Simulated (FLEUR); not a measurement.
# Anisotropy of 1 ML Co on Ru(0001), 3 substrate layers with FLEUR

One state of 1 ML Co on Ru(0001), 3 substrate layers is converged without symmetry. Force theorems then give its anisotropy.

Main program and level: FLEUR MaX-R8.1; PBE; all-electron FLAPW film, Dirac cores, scalar-relativistic bands.

## (1) Set-up

The cell holds 4 atoms: 3 Ru and 1 Co. Cell: a = 2.706 Å, b = 2.706 Å, c = 20.345 Å, α = 90.0°, β = 90.0°, γ = 120.0°. Pseudomorphic film, hard-sphere layer spacings, unrelaxed. Vacuum lies along c.

As a file:

```
Ru Co
1.0
     2.70580    0.00000    0.00000
    -1.35290    2.34329    0.00000
     0.00000    0.00000   20.34492
Ru Co
3 1
Cartesian
  0.0000 0.0000 7.0000
  1.3529 0.7811 9.1408
  0.0000 0.0000 11.2816
  1.3529 0.7811 13.3449
```

## (2) Reference state

The force theorems are single passes in this state's potential, so it has to be converged first.

No symmetry is used, so that later steps may turn the spins freely; k and −k are joined. FLEUR takes the sheet as a true film: the images along c are dropped, heights are typed in bohr, and the vacuum on both sides is semi-infinite. inpgen writes inp.xml from crystal.txt; cutoffs, mixing, functional, smearing and local orbitals are then set in the file. The k list scf (kpts.xml, not shown) is a Γ-centred 10×10×1 mesh; where the ranks do not divide the number of points, some are split in two of half the weight.

inp.xml reads:

```
<?xml version="1.0" encoding="UTF-8" standalone="no"?>
<fleurInput fleurInputVersion="0.39">
   <comment>
      CoRu3
   </comment>
   <calculationSetup>
      <cutoffs Kmax="3.6" Gmax="10.8" GmaxXC="10.8" numbands="0"/>
      <scfLoop itmax="150" minDistance="0.00002" maxIterBroyd="15" imix="Anderson" alpha="0.03" precondParam="0.0" spinf="2.0" sdNocoIR="T"/>
      <coreElectrons ctail="F" frcor="F" kcrel="0" coretail_lmax="0"/>
      <xcFunctional name="pbe" relativisticCorrections="F"/>
      <magnetism jspins="2" l_noco="F" l_ss="F">
         <qss>0.0 0.0 0.0</qss>
         <mtNocoParams l_mperp="F" l_mtNocoPot="F" l_relaxSQA="F" mag_mixing_scheme="0" mix_RelaxWeightOffD="1.0" l_constrained="F" mix_constr="1.0"/>
         <sourceFreeMag l_sourceFree="F" l_scaleMag="F" mag_scale="1.0"/>
      </magnetism>
      <soc l_soc="F" theta="0.0" phi="0.0" spav="F"/>
      <expertModes spex="0" secvar="F"/>
      <geometryOptimization l_f="F" forcealpha="1.0" forcemix="BFGS" epsdisp="0.00001" epsforce="0.00001"/>
      <ldaU l_linMix="F" mixParam="0.05" spinf="1.0"/>
   </calculationSetup>
   <cell>
      <bzIntegration valenceElectrons="59.0" mode="hist" fermiSmearingEnergy="0.00183747">
         <kPointListSelection listName="scf"/>
         <xi:include xmlns:xi="http://www.w3.org/2001/XInclude" href="kpts.xml"> </xi:include>
      </bzIntegration>
      <xi:include xmlns:xi="http://www.w3.org/2001/XInclude" href="sym.xml"> </xi:include>
      <filmLattice scale="1.0" dVac="17.43" dTilda="19.93">
         <bravaisMatrixFilm>
            <row-1>    5.1132214524806576    -0.0000001170874307</row-1>
            <row-2>   -2.5566106248470737     4.4281797315674236</row-2>
         </bravaisMatrixFilm>
         <vacuumEnergyParameters vacuum="1" spinUp="-.25" spinDown="-.25"/>
         <vacuumEnergyParameters vacuum="2" spinUp="-.25" spinDown="-.25"/>
      </filmLattice>
   </cell>
   <atomSpecies>
      <species name="Ruthenium (Ru)" element="Ru" atomicNumber="44">
         <mtSphere radius="2.32" gridPoints="767" logIncrement="0.017"/>
         <atomicCutoffs lmax="8" lnonsphr="6"/>
         <electronConfig flipSpins="F">
            <coreConfig>(1s1/2) (2s1/2) (2p1/2) (2p3/2) (3s1/2) (3p1/2) (3p3/2) (4s1/2) (3d3/2) (3d5/2)</coreConfig>
            <valenceConfig>(4p1/2) (4p3/2) (5s1/2) (4d3/2) (4d5/2)</valenceConfig>
            <stateOccupation state="(5s1/2)" spinUp="0.500000" spinDown="0.500000"/>
            <stateOccupation state="(4d3/2)" spinUp="1.400000" spinDown="1.400000"/>
            <stateOccupation state="(4d5/2)" spinUp="2.100000" spinDown="2.100000"/>
         </electronConfig>
         <energyParameters s="5" p="5" d="4" f="4"/>
         <lo type="SCLO" l="1" n="4" eDeriv="0"/>
      </species>
      <species name="Cobalt (Co2.000" element="Co" atomicNumber="27">
         <mtSphere radius="2.32" gridPoints="767" logIncrement="0.016"/>
         <atomicCutoffs lmax="8" lnonsphr="6"/>
         <electronConfig flipSpins="F">
            <coreConfig>(1s1/2) (2s1/2) (2p1/2) (2p3/2)</coreConfig>
            <valenceConfig>(3s1/2) (3p1/2) (3p3/2) (4s1/2) (3d3/2) (3d5/2)</valenceConfig>
            <stateOccupation state="(3d3/2)" spinUp="1.5" spinDown="1.3"/>
            <stateOccupation state="(3d5/2)" spinUp="3.0" spinDown="1.2"/>
         </electronConfig>
         <energyParameters s="4" p="4" d="3" f="4"/>
         <lo type="SCLO" l="0" n="3" eDeriv="0"/>
         <lo type="SCLO" l="1" n="3" eDeriv="0"/>
      </species>
   </atomSpecies>
   <atomGroups>
      <atomGroup species="Ruthenium (Ru)">
         <filmPos label="                   1">.0000000000 .0000000000 -5.9950898222</filmPos>
         <force calculate="T" relaxXYZ="TTT"/>
         <nocoParams  alpha="0.0" beta="0.0"/>
      </atomGroup>
      <atomGroup species="Ruthenium (Ru)">
         <filmPos label="                   2">-1.000/3.000 1.000/3.000 -1.9495364366</filmPos>
         <force calculate="T" relaxXYZ="TTT"/>
         <nocoParams  alpha="0.0" beta="0.0"/>
      </atomGroup>
      <atomGroup species="Ruthenium (Ru)">
         <filmPos label="                   3">.0000000000 .0000000000 2.0959785027</filmPos>
         <force calculate="T" relaxXYZ="TTT"/>
         <nocoParams  alpha="0.0" beta="0.0"/>
      </atomGroup>
      <atomGroup species="Cobalt (Co2.000">
         <filmPos label="                   4">-1.000/3.000 1.000/3.000 5.9950898222</filmPos>
         <force calculate="T" relaxXYZ="TTT"/>
         <nocoParams  alpha="0.0" beta="0.0"/>
      </atomGroup>
   </atomGroups>
   <output dos="F" band="F" slice="F">
      <bandDOS minEnergy="-.5*Htr" maxEnergy="0.5*Htr" sigma="0.015" storeEVData="T"/>
      <plotting iplot="0" polar="F">
         <plot TwoD="T" vec1="  1.0  0.0  0.0" vec2="  0.0  1.0  0.0" vec3="  0.0  0.0  1.0" zero="  0.0  0.0 -0.5" file="plot"/>
      </plotting>
      <moessbauerParams electricFieldGradient="F" isomerShift="F" coreHyperfine="F" valenceHyperfine="F"/>
   </output>
</fleurInput>
```

crystal.txt reads:

```
CoRu3
&input film=T cartesian=F /
2.70580026699  -0.00000006196  0.00000000000
-1.35290007984  2.34329179976  0.00000000000
0.00000000000  0.00000000000  1.00000000000
1.8897261246
1.0 1.0 1.0

4
44 0.00000000000  0.00000000000  -5.99508982218
44 0.66666666667  0.33333333333  -1.94953643659
44 0.00000000000  0.00000000000  2.09597850267
27 0.66666666667  0.33333333333  5.99508982218 : 2.000

&kpt div1=10 div2=10 div3=1 gamma=T /
```

The run is started by

```console
$ OMP_NUM_THREADS=1 inpgen -f crystal.txt -nosym -noco > inpgen.log  # inp.xml is then edited as shown
$ OMP_NUM_THREADS=1 mpirun -n 4 fleur_MPI > fleur.log
```

The program printed:

```text
Welcome to FLEUR        (www.flapw.de)
      MaX-Release 8.1          (www.max-centre.eu)

 ========== k-point set info ==========
 Selected k-point list: scf
 k-point list type: mesh
 0 x 0 x 0
 Number of k points: 52

 ------------Calculation Setup---------------------------
 Number of MPI-tasks      :            4
 Number of PE/node        :            4
 Number of OMP-threads    :            1
 k-points in parallel     :            4
 pe's per k-point         :            1
 No of k-point loops      :           13
 Eigenvalue solver        :       lapack
 Number of basis functions:          391
 Approximate size of matrices (H+S) per k-point:         0.005 GB
 --------------------------------------------------------
 Iteration:     1   Distance:      27.98595302 me/bohr^3
 Iteration:     2   Distance:      52.15861135 me/bohr^3
 Iteration:     3   Distance:      40.63328568 me/bohr^3
 Iteration:     4   Distance:      40.74759748 me/bohr^3
 Iteration:     5   Distance:      29.63333930 me/bohr^3
 Iteration:     6   Distance:      10.79547096 me/bohr^3
 Iteration:     7   Distance:      25.26210144 me/bohr^3
 Iteration:     8   Distance:      21.61944537 me/bohr^3
 Iteration:     9   Distance:      14.81690713 me/bohr^3
 Iteration:    10   Distance:       4.40730639 me/bohr^3
[... 34 iterations left out ...]
 Iteration:    45   Distance:       0.00200026 me/bohr^3
 Iteration:    46   Distance:       0.00157679 me/bohr^3
 Iteration:    47   Distance:       0.00039730 me/bohr^3
 Iteration:    48   Distance:       0.00042204 me/bohr^3
 Iteration:    49   Distance:       0.00076000 me/bohr^3
 Iteration:    50   Distance:       0.00064981 me/bohr^3
 Iteration:    51   Distance:       0.00022521 me/bohr^3
 Iteration:    52   Distance:       0.00015616 me/bohr^3
 Iteration:    53   Distance:       0.00005883 me/bohr^3
 Iteration:    54   Distance:       0.00001936 me/bohr^3

 ********************************************************************
 Run finished successfully
 Stop message:
   all done
 ********************************************************************

--- out.xml (last complete iteration) ---
<iteration numberForCurrentRun="   54" overallNumber="   54">
         [... left out ...]
         <bandgap value="0.0085112121" units="eV"/>
         <sumValenceSingleParticleEnergies value="-61.6016182391" units="Htr"/>
         <FermiEnergy value="-0.1707409367" units="Htr"/>
         <valenceDensity>
            <mtCharges spin="1">
               <mtCharge atomType="1" total="5.9750014" s="0.1467168" p="3.0722013" d="2.7366309" f="0.0153824"/>
               <mtCharge atomType="2" total="6.0070449" s="0.1523534" p="3.1139778" d="2.7106490" f="0.0242123"/>
               <mtCharge atomType="3" total="6.0976017" s="0.1493189" p="3.1015531" d="2.8207540" f="0.0208363"/>
               <mtCharge atomType="4" total="8.7926834" s="1.2002629" p="3.1295316" d="4.4516900" f="0.0084948"/>
            </mtCharges>
            <mtCharges spin="2">
               <mtCharge atomType="1" total="6.0634703" s="0.1463057" p="3.0720484" d="2.8250191" f="0.0159431"/>
               <mtCharge atomType="2" total="6.1270385" s="0.1531004" p="3.1140741" d="2.8299182" f="0.0241140"/>
               <mtCharge atomType="3" total="6.0179100" s="0.1517584" p="3.1114527" d="2.7279301" f="0.0217254"/>
               <mtCharge atomType="4" total="7.0528823" s="1.1973364" p="3.1477713" d="2.6964074" f="0.0086493"/>
            </mtCharges>
            <spinDependentCharge spin="1" total="30.2679434" interstitial="3.2742723" mtSpheres="26.8723315" vacuum1="0.0485369" vacuum2="0.0728028"/>
            <spinDependentCharge spin="2" total="28.7320569" interstitial="3.3502824" mtSpheres="25.2613011" vacuum1="0.0463984" vacuum2="0.0740751"/>
            <totalCharge value="59.0000002851"/>
         </valenceDensity>
         [... left out ...]
         <allElectronCharges>
            <spinDependentCharge spin="1" total="80.2679434" interstitial="3.2834597" mtSpheres="76.8631441" vacuum1="0.0485369" vacuum2="0.0728028"/>
            <spinDependentCharge spin="2" total="78.7320569" interstitial="3.3594733" mtSpheres="75.2521102" vacuum1="0.0463984" vacuum2="0.0740751"/>
            <totalCharge value="159.0000003201"/>
         </allElectronCharges>
         <magneticMomentsInMTSpheres units="muBohr">
            <globalMagMoment atomType="1" vec="0.00000   0.00000  -0.08847"/>
            <localMagMoment atomType="1" vec="0.00000   0.00000  -0.08847"/>
            <globalMagMoment atomType="2" vec="0.00000   0.00000  -0.12000"/>
            <localMagMoment atomType="2" vec="0.00000   0.00000  -0.12000"/>
            <globalMagMoment atomType="3" vec="0.00000   0.00000   0.07970"/>
            <localMagMoment atomType="3" vec="0.00000   0.00000   0.07970"/>
            <globalMagMoment atomType="4" vec="0.00000   0.00000   1.73980"/>
            <localMagMoment atomType="4" vec="0.00000   0.00000   1.73980"/>
         </magneticMomentsInMTSpheres>
         <moessbauerParams unitsHFF="kG" unitsIS="e/bohr^3" unitsEFG="Htr/bohr^2">
         </moessbauerParams>
         <totalEnergy value="   -14988.9637337960" units="Htr">
            <sumOfEigenvalues value="    -8993.8963408519">
               <coreElectrons value="-8932.2947226128"/>
               <valenceElectrons value="-61.6016182391"/>
            </sumOfEigenvalues>
            <densityCoulombPotentialIntegral value="-23953.1105342873"/>
            <densityEffectivePotentialIntegral value="-24554.0643402401"/>
            <chargeDenXCDenIntegral value="-461.1111627380"/>
            <FockExchangeEnergyValence value="0.0000000000"/>
            <FockExchangeEnergyCore value="0.0000000000"/>
            <atomTypeDependentContributions atomType="1">
               <electronNucleiInteractionDifferentMTs value="5466.9304064167"/>
               <MadelungTerm value="-13.2153290180"/>
            </atomTypeDependentContributions>
            <atomTypeDependentContributions atomType="2">
               <electronNucleiInteractionDifferentMTs value="5467.9215434095"/>
               <MadelungTerm value="-11.9631214955"/>
            </atomTypeDependentContributions>
            <atomTypeDependentContributions atomType="3">
               <electronNucleiInteractionDifferentMTs value="5467.7319491654"/>
               <MadelungTerm value="-12.2872408169"/>
            </atomTypeDependentContributions>
            <atomTypeDependentContributions atomType="4">
               <electronNucleiInteractionDifferentMTs value="1666.9584288625"/>
               <MadelungTerm value="-4.4572841179"/>
            </atomTypeDependentContributions>
            <tkbTimesEntropy value="0.0015955707"/>
            <freeEnergy value="-14988.9653293667"/>
            <extrapolationTo0K value="-14988.9645315813"/>
         </totalEnergy>
         <densityConvergence units="me/bohr^3">
            <chargeDensity spin="1" distance="0.0000085876"/>
            <chargeDensity spin="2" distance="0.0000165605"/>
            <overallChargeDensity distance="0.0000179194"/>
            <spinDensity distance="0.0000193622"/>
         </densityConvergence>
      </iteration>
```

Elapsed: 4.3 min, on 4 MPI ranks of Arm Neoverse V1, shared host; peak memory 0.87 GiB; 17 min of CPU time.

Spin moment in the muffin-tin sphere by atom:

| atom | spin moment in the muffin-tin sphere (μB) |
| --- | --- |
| Ru1 | -0.09 |
| Ru2 | -0.12 |
| Ru3 | 0.08 |
| Co4 | 1.74 |

Read from the output:

| Quantity | Value |
| --- | --- |
| free energy | -407870.5250 eV |
| program's band gap on this mesh (in a metal only a level spacing) | 0.008511 eV |
| magnetization | 1.536 μB |
| final state | ferromagnetic, with opposed induced moments |

After 54 cycles the largest moment stands at 1.74 μB.

## (3) Energy against the direction of the moments, rung 1

Anisotropy is a small difference, so it is taken from sums over occupied states at a frozen potential, where most errors cancel.

One pass with spin–orbit coupling for each direction, from the saved density. The k list mae (kpts.xml, not shown) is a Γ-centred 17×17×1 mesh.

inp.xml: that of step 2 with these lines changed.

```diff
@@ -6,4 +6,4 @@
    <calculationSetup>
-      <cutoffs Kmax="3.6" Gmax="10.8" GmaxXC="10.8" numbands="0"/>
-      <scfLoop itmax="150" minDistance="0.00002" maxIterBroyd="15" imix="Anderson" alpha="0.03" precondParam="0.0" spinf="2.0" sdNocoIR="T"/>
+      <cutoffs Kmax="3.6" Gmax="10.8" GmaxXC="10.8" numbands="123"/>
+      <scfLoop itmax="1" minDistance="0.00002" maxIterBroyd="15" imix="Anderson" alpha="0.03" precondParam="0.0" spinf="2.0" sdNocoIR="T"/>
       <coreElectrons ctail="F" frcor="F" kcrel="0" coretail_lmax="0"/>
@@ -15,3 +15,3 @@
       </magnetism>
-      <soc l_soc="F" theta="0.0" phi="0.0" spav="F"/>
+      <soc l_soc="T" theta="0.0" phi="0.0" spav="F"/>
       <expertModes spex="0" secvar="F"/>
@@ -22,3 +22,3 @@
       <bzIntegration valenceElectrons="59.0" mode="hist" fermiSmearingEnergy="0.00183747">
-         <kPointListSelection listName="scf"/>
+         <kPointListSelection listName="mae"/>
          <xi:include xmlns:xi="http://www.w3.org/2001/XInclude" href="kpts.xml"> </xi:include>
@@ -92,2 +92,5 @@
    </output>
+   <forceTheorem>
+      <MAE theta="0.0 1.5707963 1.5707963" phi="0.0 0.0 1.5707963"/>
+   </forceTheorem>
 </fleurInput>
```

The run is started by

```console
$ OMP_NUM_THREADS=1 mpirun -n 4 fleur_MPI -warn_only > fleur.log
```

The program printed:

```text
[banner, memory and clock lines left out]
Welcome to FLEUR        (www.flapw.de)
      MaX-Release 8.1          (www.max-centre.eu)

 ========== k-point set info ==========
 Selected k-point list: mae
 k-point list type: mesh
 0 x 0 x 0
 Number of k points: 292

 [... set-up left out ...]
 ********************************************************************
 Run finished successfully
 Stop message:
   Forcetheorem MAE
 ********************************************************************

--- out.xml (force theorem) ---
<Forcetheorem_MAE Angles="3" units="Htr">
            <Angle theta="0.0000000" phi="0.0000000" ev-sum="-61.614584510"/>
            <Angle theta="1.5707963" phi="0.0000000" ev-sum="-61.614596332"/>
            <Angle theta="1.5707963" phi="1.5707963" ev-sum="-61.614596446"/>
         </Forcetheorem_MAE>
```

It took 1.8 min on 4 MPI ranks; peak memory 1.3 GiB; 7.2 min of CPU time.

Anisotropy energies, by row:

| axis | x | y | z | band energy less the first axis' (meV a cell) |
| --- | --- | --- | --- | --- |
| z | 0 | 0 | 1 | 0 |
| x | 1 | 0 | 0 | -0.3217 |
| y | 0 | 1 | 0 | -0.3248 |

Shape anisotropy is not in these numbers.

## (4) Anisotropy by the force theorem, rung 2

A second rung shows how far the first can be trusted.

The k list mae (kpts.xml, not shown) is a Γ-centred 27×27×1 mesh.

inp.xml is that of step 3.

The program printed:

```text
[banner, memory and clock lines left out]
Welcome to FLEUR        (www.flapw.de)
      MaX-Release 8.1          (www.max-centre.eu)

 ========== k-point set info ==========
 Selected k-point list: mae
 k-point list type: mesh
 0 x 0 x 0
 Number of k points: 732

 [... set-up left out ...]
 ********************************************************************
 Run finished successfully
 Stop message:
   Forcetheorem MAE
 ********************************************************************

--- out.xml (force theorem) ---
<Forcetheorem_MAE Angles="3" units="Htr">
            <Angle theta="0.0000000" phi="0.0000000" ev-sum="-61.614585503"/>
            <Angle theta="1.5707963" phi="0.0000000" ev-sum="-61.614596391"/>
            <Angle theta="1.5707963" phi="1.5707963" ev-sum="-61.614596450"/>
         </Forcetheorem_MAE>
```

Wall time 4.5 min (4 MPI ranks); peak memory 2.6 GiB.

Anisotropy energies, by row:

| axis | x | y | z | band energy less the first axis' (meV a cell) |
| --- | --- | --- | --- | --- |
| z | 0 | 0 | 1 | 0 |
| x | 1 | 0 | 0 | -0.2963 |
| y | 0 | 1 | 0 | -0.2979 |

(Part 1 of 2 ends here.)

[Logs and program files are shortened in this print: banners, set-up blocks, solver, clock and traceback lines can be left out without a mark of their own.]

[Logs are printed without paths, hosts, clocks, repeated set-up lines and the standing remarks that a program may print on its own settings, such as how far it seeks lower states.]

[Hosts, paths, dates, database ids (printed as entryN), source tags and the programs' standing remarks are cut or masked in the printed files.]

[Where a cell is said to come from a database of computed structures, the database is the Materials Project.]
